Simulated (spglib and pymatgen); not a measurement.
This cell was written in a non-standard basis with a shifted origin.

```yaml
crystal:
  lattice:
    - [0.35288, -7.42580, -8.21224]
    - [-5.21834, 0.00000, 0.00000]
    - [5.21834, 7.42580, 0.00000]
  atoms:
    - { symbol: Er, position: [0.15023, 0.56513, 0.16913] }
    - { symbol: Er, position: [0.01983, 0.00053, 0.53873] }
    - { symbol: O, position: [0.46663, 0.89383, 0.79343] }
    - { symbol: O, position: [0.36793, 0.77663, 0.20333] }
    - { symbol: O, position: [0.89833, 0.26493, 0.41723] }
    - { symbol: O, position: [0.05173, 0.96073, 0.27563] }
    - { symbol: O, position: [0.11833, 0.60493, 0.43223] }
    - { symbol: O, position: [0.60793, 0.95203, 0.62683] }
    - { symbol: O, position: [0.27173, 0.30073, 0.29063] }
    - { symbol: O, position: [0.80213, 0.78903, 0.50453] }
    - { symbol: O, position: [0.46663, 0.27803, 0.17763] }
    - { symbol: O, position: [0.70343, 0.28763, 0.53023] }
    - { symbol: O, position: [0.93313, 0.05223, 0.95203] }
    - { symbol: O, position: [0.80213, 0.42203, 0.13753] }
    - { symbol: O, position: [0.36793, 0.14363, 0.57033] }
    - { symbol: O, position: [0.56213, 0.61363, 0.08103] }
    - { symbol: O, position: [0.23693, 0.51343, 0.75583] }
    - { symbol: O, position: [0.05173, 0.55073, 0.86563] }
    - { symbol: O, position: [0.70343, 0.67183, 0.91443] }
    - { symbol: O, position: [0.11833, 0.01493, 0.84223] }
    - { symbol: Ta, position: [0.88793, 0.62203, 0.66473] }
    - { symbol: Ta, position: [0.88793, 0.10623, 0.14893] }
    - { symbol: Ta, position: [0.28213, 0.94363, 0.04313] }
    - { symbol: Ta, position: [0.58503, 0.78283, 0.35393] }
    - { symbol: Ta, position: [0.28213, 0.45943, 0.55893] }
    - { symbol: Ta, position: [0.58503, 0.28283, 0.85393] }
```

Question: Reduce this cell to its standard setting and name the space group.

Answer: Monoclinic, point group 2/m, Pearson symbol mP26; the primitive cell holds 26 atoms. Sites, in one of the equivalent choices of origin:

Space group P2₁/m (No. 11); a = 5.218 Å, b = 7.426 Å, c = 8.220 Å, α = 90.00°, β = 92.46°, γ = 90.00°

```csv
atom,site,symmetry,x,y,z
Er,2e,m,0.0329,0.2500,0.4348
Ta,2a,-1,0.0000,0.0000,0.0000
Ta,4f,1,0.4716,0.0079,0.6971
O,2e,m,0.1037,0.2500,0.9771
O,4f,1,0.8556,0.0665,0.2171
O,4f,1,0.2562,0.5450,0.4667
O,2e,m,0.3287,0.2500,0.6519
O,4f,1,0.3285,0.5579,0.1184
O,2e,m,0.4188,0.2500,0.3133
```

The structure is the DFT-relaxed one (GGA, GGA+U or r2SCAN) of Materials Project entry mp-756598. Worked out with spglib and pymatgen to 0.01 Å.
